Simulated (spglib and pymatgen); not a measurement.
Simulated powder pattern, Cu Kα, λ = 1.54184 Å (kinematic, ideal powder, no thermal factors, no anomalous dispersion; the 14 strongest lines at most, above 1 %, up to 2θ = 90°):

```csv
2θ (°),I/Imax (%)
23.94,6.2
31.73,26
34.56,100
36.36,79
45.49,57
47.95,9.0
50.00,24
58.36,43
63.66,22
66.29,18
69.89,17
73.93,6.0
76.96,9.5
78.03,16
```

### Question
Pick the candidate that matches the pattern.
(A) Nd2GaCo2, Immm (No. 71), a = 4.3042 Å, b = 5.0673 Å, c = 9.2856 Å, α = β = γ = 90.00°
(B) Nd(MnGe)2, I4/mmm (No. 139), a = b = 4.1733 Å, c = 11.1153 Å, α = β = γ = 90.00°
(C) NdCoGe3, I4mm (No. 107), a = b = 4.2915 Å, c = 9.8177 Å, α = β = γ = 90.00°
(D) Nd(CoGe)2, I4/mmm (No. 139), a = b = 3.9880 Å, c = 10.2564 Å, α = β = γ = 90.00°

### Answer
D, Nd(CoGe)2, I4/mmm (No. 139), a = b = 3.9880 Å, c = 10.2564 Å, α = β = γ = 90.00°

Other candidates: NdCoGe3, DFT-relaxed, Materials Project mp-14625; Nd(MnGe)2, DFT-relaxed, Materials Project mp-21420; Nd2GaCo2, DFT-relaxed, Materials Project mp-1206412.

Coordinates from mp-4999 of the Materials Project (computed, not measured). (spglib and pymatgen; tolerance 0.01 Å.)
